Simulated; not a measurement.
A geometry relaxed with B3LYP-D3(BJ)/def2-SVP, charge 0, multiplicity 1:

```xyz
5

Br    -1.0737    -1.8706    -0.6791
H     -0.0523    -0.0248     1.6930
Br     2.1931     0.0015    -0.5509
Br    -1.0622     1.8962    -0.6237
Ge    -0.0049    -0.0023     0.1606
```

Task: Write the SMILES of this molecule.

Result: `[Br][GeH]([Br])[Br]`
